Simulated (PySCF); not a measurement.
Gas-phase reaction: 2 CHCl2 + 5 CH2 → 3 C2H3Cl + CH3Cl

Computed with PySCF (xtb for GFN2) and rigid-rotor harmonic-oscillator thermochemistry at 1 bar. † marks an energy on the PBE0/def2-TZVP geometry and frequencies; other levels use their own. CCSD(T) freezes the core. Open shells (unrestricted): CHCl2 (multiplicity 2), CH2 (multiplicity 3); the rest are closed-shell singlets. GFN2 has no spin-polarisation term. B3LYP is the form with VWN-RPA correlation. CHCl2: computed as isolated molecules; such fragments, hydroxides, amides, oligomers or adducts are transient or little studied in the gas. CCSD(T) isn't extrapolated to the basis-set limit.

```
level                ΔH°(298 K), kJ
-------------------  --------------
B3LYP/def2-TZVP†                  ?
CCSD(T)/def2-TZVPP†               ?
GFN2-xTB                      -2901
M06-2X/def2-TZVP†                 ?
PBE/def2-SVP                  -2157
PBE0/def2-QZVP†               -2065
ωB97M-V/def2-TZVP†            -2151
```

Question: Fill in the missing entries.

Answer: 
- B3LYP/def2-TZVP†, ΔH°(298 K), kJ: -2088
- CCSD(T)/def2-TZVPP†, ΔH°(298 K), kJ: -2096
- M06-2X/def2-TZVP†, ΔH°(298 K), kJ: -2104
